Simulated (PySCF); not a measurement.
Ligands exchanged one at a time, Ga N(CH3)2-I. Gas-phase values, no solvent. One relaxed conformer stands for each flexible species; it need not be the lowest. Strings in code marks are SMILES.

The HOMO from two functionals at the same geometries (PBE0-D3(BJ)/def2-SVP), both in PySCF: PBE-D3(BJ)/def2-TZVP and ωB97X-D3(BJ)/def2-TZVP. 

```csv
species,PBE-D3(BJ)/def2-TZVP (eV),ωB97X-D3(BJ)/def2-TZVP (eV)
0 of 3 N(CH3)2 replaced by I,-4.52,-8.18
"1 of 3 N(CH3)2 replaced by I (`C[N](C)[Ga]([I])[N](C)C` (C–N–Ga–I torsion -16°, I–Ga–N–C torsion 161°))",-4.87,-8.51
2 of 3 N(CH3)2 replaced by I,-5.54,-9.14
3 of 3 N(CH3)2 replaced by I (`[I][Ga]([I])[I]`),-6.64,-10.05
```

Over these rows, drawn at random from the members with no instability flagged (it was tested for open shells, ions and some series alone), PBE minus ωB97X-D3(BJ): mean +3.58 eV, from +3.41 eV to +3.66 eV.
